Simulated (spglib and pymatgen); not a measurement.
```yaml
crystal:
  lattice:
    - [5.21791, -1.93901, 0.00000]
    - [5.21791, 1.93901, 0.00000]
    - [-4.22572, 0.00000, 5.12701]
  atoms:
    - { symbol: Er, position: [0.44188, 0.44188, 0.17584] }
    - { symbol: Er, position: [0.55812, 0.55812, 0.82416] }
    - { symbol: Fe, position: [0.79823, 0.79823, 0.69313] }
    - { symbol: Fe, position: [0.20177, 0.20177, 0.30687] }
    - { symbol: Si, position: [0.83908, 0.83908, 0.39328] }
    - { symbol: Si, position: [0.16092, 0.16092, 0.60672] }
    - { symbol: C, position: [0.00000, 0.00000, 0.00000] }
```

Task: Give the reciprocal lattice vectors (with 2π) and the volume of the Brillouin zone.

Result: rows in 1/Å:
```
 0.6021  -1.6202   0.4962
 0.6021   1.6202   0.4962
 0.0000   0.0000   1.2255
```

Zone volume 2.391 Å⁻³.

Task: Reduce the Γ-centred 6×6×6 Monkhorst–Pack mesh by symmetry and time reversal: how many points are left?

Result: 68 of 216.

The structure is the DFT-relaxed one (GGA, GGA+U or r2SCAN) of Materials Project entry mp-1025354. (spglib and pymatgen; tolerance 0.01 Å.)
